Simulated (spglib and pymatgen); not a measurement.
# AlH₆BrO₄: a form to analyse

An unreduced description of a crystal follows.

```
CELL_PARAMETERS angstrom
      6.16691     0.00000     4.34151
      4.55580     6.78592     0.00000
     -4.55580     6.78592     0.00000
ATOMIC_POSITIONS crystal
  Al 0.81173 0.18188 0.17308
  Al 0.31173 0.78052 0.77172
  Br 0.31173 0.38997 0.38117
  Br 0.81173 0.57243 0.56363
  H  0.89197 0.46611 0.13169
  H  0.39197 0.82191 0.48749
  H  0.73149 0.14049 0.45731
  H  0.33757 0.10650 0.63796
  H  0.19065 0.16283 0.72603
  H  0.23149 0.49629 0.81311
  H  0.28589 0.64676 0.09770
  H  0.93281 0.79957 0.21877
  H  0.83757 0.31564 0.84710
  H  0.69065 0.22757 0.79077
  H  0.78589 0.85590 0.30684
  H  0.43281 0.73483 0.15403
  O  0.73993 0.47553 0.05337
  O  0.28869 0.76723 0.00907
  O  0.88353 0.06217 0.46673
  O  0.83477 0.19517 0.93573
  O  0.23993 0.90023 0.47807
  O  0.38353 0.48687 0.89143
  O  0.78869 0.94453 0.18637
  O  0.33477 0.01787 0.75843
```

**Question.** Determine the space group and list the independent atoms.

**Answer.** Monoclinic, point group 2/m, Pearson symbol mS48; the primitive cell holds 24 atoms. Sites, in one of the equivalent choices of origin:

Space group C2/c (No. 15); a = 9.1116 Å, b = 13.5718 Å, c = 5.2459 Å, α = 90.00°, β = 124.15°, γ = 90.00°

| atom | site | symmetry | x | y | z |
|---|---|---|---|---|---|
| Al | 4e | 2 | 0.0000 | 0.0493 | 0.2500 |
| H | 8f | 1 | 0.2570 | 0.4279 | 0.1698 |
| H | 8f | 1 | 0.2557 | 0.1454 | 0.2758 |
| H | 8f | 1 | 0.0929 | 0.2176 | 0.1289 |
| Br | 4e | 2 | 0.0000 | 0.6588 | 0.2500 |
| O | 8f | 1 | 0.1349 | 0.0376 | 0.6782 |
| O | 8f | 1 | 0.1484 | 0.1614 | 0.2730 |

The structure is the DFT-relaxed one (GGA, GGA+U or r2SCAN) of Materials Project entry mp-1192001. Analysis: spglib and pymatgen, 0.01 Å.
